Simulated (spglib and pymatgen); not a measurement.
An unreduced description of a crystal follows.

```
CELL_PARAMETERS angstrom
      0.00000    10.90780     0.00000
      0.65236     5.45390     5.71351
      6.21259     0.00000     5.71351
ATOMIC_POSITIONS crystal
  Bi 0.81009 0.99784 0.07301
  Bi 0.87061 0.99784 0.57301
  K  0.37703 0.99784 0.07301
  K  0.30367 0.99784 0.57301
  O  0.18784 0.58614 0.26282
  O  0.15321 0.98808 0.88989
  O  0.10828 0.65608 0.53110
  O  0.19984 0.59522 0.90949
  O  0.14345 0.00760 0.25613
  O  0.53725 0.98808 0.38989
  O  0.77614 0.40954 0.88320
  O  0.48086 0.40046 0.73653
  O  0.52749 0.00760 0.75613
  O  0.79722 0.40046 0.23653
  O  0.76652 0.33960 0.61492
  O  0.90456 0.58614 0.76282
  O  0.49286 0.40954 0.38320
  O  0.57242 0.33960 0.11492
  O  0.88348 0.59522 0.40949
  O  0.91418 0.65608 0.03110
  W  0.85542 0.45850 0.64831
  W  0.31608 0.53718 0.49771
  W  0.36462 0.45850 0.14831
  W  0.82528 0.53718 0.99771
```

Task: Reduce this cell to its standard setting and name the space group.

Result: Monoclinic, point group 2/m, Pearson symbol mS48; the primitive cell holds 24 atoms. Sites, in one of the equivalent choices of origin:

Space group C2/c (No. 15); a = 11.120 Å, b = 10.908 Å, c = 7.532 Å, α = γ = 90.00°, β = 130.66°

| atom | site | symmetry | x | y | z |
|---|---|---|---|---|---|
| K | 4e | 2 | 0.0000 | 0.7133 | 0.2500 |
| Bi | 4e | 2 | 0.0000 | 0.2803 | 0.2500 |
| W | 8f | 1 | 0.1944 | 0.0046 | 0.2140 |
| O | 8f | 1 | 0.1352 | 0.4082 | 0.1839 |
| O | 8f | 1 | 0.2872 | 0.1529 | 0.3663 |
| O | 8f | 1 | 0.3120 | 0.4420 | 0.0571 |
| O | 8f | 1 | 0.0160 | 0.1084 | 0.4719 |

Structure: Materials Project mp-23136, relaxed with DFT. (spglib and pymatgen; tolerance 0.01 Å.)
